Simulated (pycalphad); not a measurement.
An equivalent pycalphad script:

```python
from pycalphad import Database, equilibrium, calculate, variables as v
import numpy as np
db = Database('COST507.tdb')
comps = ['MG', 'LI', 'CU', 'VA']
phases = ['BCC_A2', 'CUMG2', 'FCC_A1', 'HCP_A3', 'LAVES_C15', 'LIQUID']
eq = equilibrium(db, comps, phases, {v.X('LI'): 0.0384, v.X('CU'): 0.0053, v.T: np.arange(1050, 349, -20), v.P: 101325, v.N: 1}, output=['HM', 'SM'])
```

Computed with pycalphad from the COST 507 light-alloy database (1999), at 1 atm. The data set is of 1999 and partly superseded. Not assessed as a whole: an extrapolation from subsystems, which can miss ternary compounds. Phase fractions are per mole of atoms. Diffusion is slow at the low end, where real alloys seldom reach equilibrium.

Results at three of the temperatures:

```
T = 910.00 K, P = 101325 Pa, N = 1 mol of atoms
G = -42176 J/mol, H = 24854 J/mol, S = 73.66 J/(mol K)  (SER reference)
chemical potentials (J/mol): Mg -40772, Li -69392, Cu -98251
phase             fraction      x(Mg)      x(Li)      x(Cu)
LIQUID              0.9603     0.9558     0.0387     0.0055
HCP_A3              0.0397     0.9694     0.0306   3.29e-05
```

```
T = 870.00 K, P = 101325 Pa, N = 1 mol of atoms
G = -39509 J/mol, H = 16529 J/mol, S = 64.41 J/(mol K)  (SER reference)
chemical potentials (J/mol): Mg -38309, Li -64189, Cu -77082
phase             fraction      x(Mg)      x(Li)      x(Cu)
HCP_A3              0.8992     0.9611     0.0386   0.000269
LIQUID              0.1008     0.9134     0.0364     0.0502
```

```
T = 750.00 K, P = 101325 Pa, N = 1 mol of atoms
G = -32112 J/mol, H = 12008 J/mol, S = 58.83 J/(mol K)  (SER reference)
chemical potentials (J/mol): Mg -31082, Li -54228, Cu -57714
phase             fraction      x(Mg)      x(Li)      x(Cu)
HCP_A3              0.9856     0.9605     0.0390   0.000495
CUMG2               0.0144     0.6667       none     0.3333
```

Changes of the phase set, refined by bisection:

```
T (°C)          phases above          phases below
------  --------------------  --------------------
637.1                 liquid          hcp + liquid
490.6           hcp + liquid  CUMG2 + hcp + liquid
490.5   CUMG2 + hcp + liquid           CUMG2 + hcp
```

Database names, with the compositions (at.%) that they take in these runs: CUMG2: Mg 67 Cu 33. HCP_A3 is hcp. An entry "none" or "no" means that the model of the phase leaves that element out.
